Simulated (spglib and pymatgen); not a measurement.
```
CELL_PARAMETERS angstrom
     -2.49396     4.20163     4.29824
      2.49396    -4.20163     4.29824
      2.49396     4.20163    -4.29824
ATOMIC_POSITIONS crystal
  Hf 0.00000 0.00000 0.00000
  Ga 0.33124 0.00000 0.33124
  Ga 0.66876 0.00000 0.66876
  Ga 0.65943 0.65943 0.00000
  Ga 0.34057 0.34057 0.00000
  Ga 0.17315 0.67315 0.50000
  Ga 0.82685 0.32685 0.50000
  Fe 0.75588 0.50000 0.25588
  Fe 0.24412 0.50000 0.74412
  Fe 0.00000 0.00000 0.50000
  Fe 0.50000 0.50000 0.50000
  Fe 0.00000 0.50000 0.00000
  Fe 0.50000 0.00000 0.00000
```

### Question
Write the same structure as an XYZ file.

### Answer

```xyz
13
Lattice="-2.4940 4.2016 4.2982 2.4940 -4.2016 4.2982 2.4940 4.2016 -4.2982" Properties=species:S:1:pos:R:3 pbc="T T T"
Hf     0.0000     0.0000     0.0000
Ga     0.0000     2.7835     0.0000
Ga     0.0000     5.6198     0.0000
Ga     0.0000     0.0000     5.6688
Ga     0.0000     0.0000     2.9277
Ga     2.4940     0.0000     1.4885
Ga     0.0000     4.2016     2.8098
Fe     0.0000     2.1502     4.2982
Fe     2.4940     2.0514     0.0000
Fe     1.2470     2.1008    -2.1491
Fe     1.2470     2.1008     2.1491
Fe     1.2470    -2.1008     2.1491
Fe    -1.2470     2.1008     2.1491
```

The structure is the DFT-relaxed one (GGA, GGA+U or r2SCAN) of Materials Project entry mp-1104438. Analysis: spglib and pymatgen, 0.01 Å.
